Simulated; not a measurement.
Input file for the program: R-revPBE/def2-TZVPP on C5H8 (SMILES C1=CCCC1).

Input for the program:
```yaml
crystal:
  periodic: [false, false, false]
  atoms:
    - {symbol: C, position_ang: [0.87943687, 1.02496466, 0.13227635]}
    - {symbol: C, position_ang: [-0.37620131, 1.28581372, -0.21588279]}
    - {symbol: C, position_ang: [-1.18796149, 0.02826061, -0.39485442]}
    - {symbol: C, position_ang: [-0.28315561, -1.06320658, 0.22460433]}
    - {symbol: C, position_ang: [1.13930316, -0.45521553, 0.25046455]}
    - {symbol: H, position_ang: [1.65088056, 1.77010603, 0.27811213]}
    - {symbol: H, position_ang: [-0.77807164, 2.27470299, -0.39540163]}
    - {symbol: H, position_ang: [-1.37740008, -0.15492177, -1.45909605]}
    - {symbol: H, position_ang: [-2.16678147, 0.08115713, 0.08749951]}
    - {symbol: H, position_ang: [-0.32831899, -2.00638572, -0.31916237]}
    - {symbol: H, position_ang: [-0.60794990, -1.26137427, 1.24746344]}
    - {symbol: H, position_ang: [1.74712074, -0.80402933, -0.59270688]}
    - {symbol: H, position_ang: [1.68909914, -0.71987193, 1.15668381]}
basis:
  gaussian:
    orbitals: def2-TZVPP
hamiltonian:
  xc: {name: revPBE}
scf: {lower_state_search: off}
```

Program output:

```
WARN dft: RAYON_NUM_THREADS=1 ignored (pool sized by the plan → 1); use --threads N
Functional definition: revPBE
these checks for a lower state are left out or cut short: stability, starts, cluster_reference, orbital_swaps, neighbouring_geometries, increment
integrals: 0.18 GiB planned
1372 factors; their error is unknown
mean field: 1.52 GiB planned
mean field evaluation 1: about -5299.8814 eV, gradient 7.9e1 eV
mean field evaluation 2: about -5263.1464 eV, gradient 1.4e2 eV
mean field evaluation 4: about -5315.4096 eV, gradient 3.9e0 eV
mean field evaluation 8: about -5315.4016 eV, gradient 7.9e-1 eV
mean field evaluation 16: about -5315.4024 eV, gradient 8.3e-5 eV
mean field -5315.40242198 eV, -195.3374360987 hartree, gradient 2.3e-6 eV, S^2 0.000000; 0 other end points of the search recorded, 0 dependent functions left out
reference -5315.40248023 eV, -195.3374382393 hartree; 19, 19 occupied and 248, 248 virtual orbitals, 1372 factors
Total energy: -5315.40248023 eV, -195.3374382393 hartree
Checks for a lower state left out: stability, starts, cluster_reference, orbital_swaps, neighbouring_geometries, increment
```

Self-consistency was reached.

Cost: very roughly 5 core-seconds.
